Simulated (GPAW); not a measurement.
**A series of runs on Mg5Te (R32, 6 atoms in the cell)**

```
CELL_PARAMETERS angstrom
      2.78886     1.61015     5.28499
     -2.78886     1.61015     5.28499
      0.00000    -3.22030     5.28499
ATOMIC_POSITIONS crystal
  Mg 0.66845 0.33155 0.00000
  Mg 0.00000 0.66845 0.33155
  Mg 0.33155 0.00000 0.66845
  Mg 0.17019 0.17019 0.17019
  Mg 0.82981 0.82981 0.82981
  Te 0.50000 0.50000 0.50000
```

Base run A: LDA (Perdew-Wang 92), GPAW PAW datasets LDA (gpaw-data 1.0.1) (GPAW), self-consistent single point.

Its settings: mode = pw; ecut = 800 eV; xc = LDA; kpts = 4 4 4; mesh shift (steps) = 0 0 0; occupations.name = methfessel-paxton; occupations.width = 0.2 eV; occupations.order = 0; nbands = -12; convergence.density = 1e-05 e/electron; convergence.energy = 1e-05 eV/electron; symmetry.symmorphic = false; symmetry.tolerance = 0.0005; maxiter = 100.

The starting cell comes from a database of computed structures (which also holds hypothetical and non-ambient phases and stackings), without a prior relaxation at this level. The run gives no clean gap (levels at the Fermi energy touch, overlap or are partly filled at this smearing), which alone does not show that the compound is a metal.

ΔF is the free energy per atom less that of run A. 

Runs B, C, E sample the zone with one or two k-points, far too few for so small a cell.

| run | kpts, kpts_shift | ΔF (meV/atom) | pressure (GPa) | largest force (eV/Å) | k-points |
|---|---|---|---|---|---|
| A | 4 4 4, 0 0 0 | 0.00 | -2.19 | 0.027 | 13 |
| B | 1 1 1, 0 0 0 | 929.3 | -0.03 | 1.735 | 1 |
| C | 1 1 1, 0.5 0.5 0.5 | 610.3 | -1.30 | 1.146 | 1 |
| D | 2 2 2, 0 0 0 | -15.2 | -3.17 | 0.195 | 4 |
| E | 2 2 2, 0.5 0.5 0.5 | 0.50 | -3.01 | 0.119 | 2 |
| F | 3 3 3, 0 0 0 | 11.9 | -2.21 | 0.133 | 6 |
| G | 3 3 3, 0.5 0.5 0.5 | 72.8 | -1.96 | 0.076 | 6 |
| H | 4 4 4, 0.5 0.5 0.5 | 1.27 | -2.25 | 0.031 | 10 |
| I | 4 4 4, 0 0 0.5 | -10.2 | -2.25 | 0.044 | 20 |

Run B against A: The free energy goes up by 929 meV/atom, the pressure goes from -2.19 to -0.03 GPa and the largest force goes from 0.027 to 1.735 eV/Å.

Run D against A: The free energy drops by 15.2 meV/atom, the pressure goes from -2.19 to -3.17 GPa and the largest force goes from 0.027 to 0.195 eV/Å.
